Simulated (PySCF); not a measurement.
Zr(OH)3(NH2) (H₅NO₃Zr), SMILES [NH2][Zr]([OH])([OH])[OH], multiplicity 1. Geometry optimised at B3LYP-D3(BJ)/def2-SVP. The spin state was assumed, not searched. The structure was generated by enumeration; whether it is a known compound was not checked. The def2 effective core potentials stand for the cores of Zr; spin–orbit coupling is left out. One conformer was computed; it need not be the lowest.

Method: PySCF 2.14.0 with B3LYP-D3(BJ)/def2-SVP.

Harmonic wavenumbers (cm⁻¹): 127, 159, 165, 166, 167, 181, 232, 250, 281, 283, 311, 344, 447, 472, 633, 698, 705, 715, 1503, 3523, 3607, 3969, 3972, 3975. Rotational constants (GHz): 2.785, 2.732, 2.594; symmetry number 1.

Question: Work out the zero-point energy and the ideal-gas rigid-rotor harmonic-oscillator thermochemistry at 298.15 K and 1 atm.

Answer: ZPE = ½ Σ hcν = ½ × 26886 cm⁻¹ = 38.44 kcal/mol. H − E(el) = 45.45 kcal/mol. Entropy in cal/(mol K): translation 41.09, rotation 27.19, vibration 27.34, total 95.61. G − E(el) = 16.94 kcal/mol. Cp = 35.66 cal/(mol K). Modes under 150 cm⁻¹ make the vibrational entropy uncertain.
